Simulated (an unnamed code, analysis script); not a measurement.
Entries from a set of simulations; values are calculated unless marked as measured.

```xyz
12
Lattice="-3.540 -4.755 0.000 -3.540 4.755 0.000 0.000 0.000 -8.394" Properties=species:S:1:pos:R:3 pbc="T T T" subject="CrSBr: which texture of moments is lowest" method="PBEsol with U = 3.5 eV on Cr d (ortho-atomic projectors), PAW set soft_1 (files made for PBE); spinors, patterns of moment directions started one by one (and 2 further levels or steps)" program="unnamed code and analysis script 1" settings_of_one_run="cutoff 420 eV, 4×4×3 k-mesh, Fermi-Dirac occupations, smearing width 0.05 eV, patterns started 6" notes="Without spin–orbit coupling only the angles between moments count. Only the listed patterns were tried." lowest_state_found="ferromagnetic" mean_cosine_between_nearest_magnetic_neighbours_there="1.0" net_moment_of_the_lowest_state="12 μB a cell" mean_moment_in_the_lowest_state="2.95 μB"
Cr   -1.770    0.000   -1.018
Cr   -5.311    0.000   -1.018
Cr   -3.540    2.378   -7.376
Cr   -3.540   -2.378   -7.376
S    -1.770    2.378   -0.592
S    -1.770   -2.378   -0.592
S    -3.540    0.000   -7.802
S     0.000    0.000   -7.802
Br   -3.540    0.000   -2.804
Br    0.000    0.000   -2.804
Br   -1.770    2.378   -5.590
Br   -1.770   -2.378   -5.590
```

Measured cost of this study's runs, whether or not they are used above (unnamed code, SCF, CrSBr, 12 atoms, cutoff 420 eV), all on 2 threads of Arm Neoverse V2, shared host:

| level | k-mesh | runs | wall time |
| --- | --- | --- | --- |
| PBEsol+U, spin-polarised | 4×4×4 | 1 | 57 s |
| PBEsol+U, noncollinear | 4×4×3 | 4 | 1.8 to 19 min each |

[Logs and program files are shortened in this print: banners, set-up blocks, solver, clock and traceback lines can be left out without a mark of their own.]

[Logs are printed without paths, hosts, clocks, repeated set-up lines and the standing remarks that a program may print on its own settings, such as how far it seeks lower states.]

[Hosts, paths, dates, database ids (printed as entryN), source tags and the programs' standing remarks are cut or masked in the printed files.]
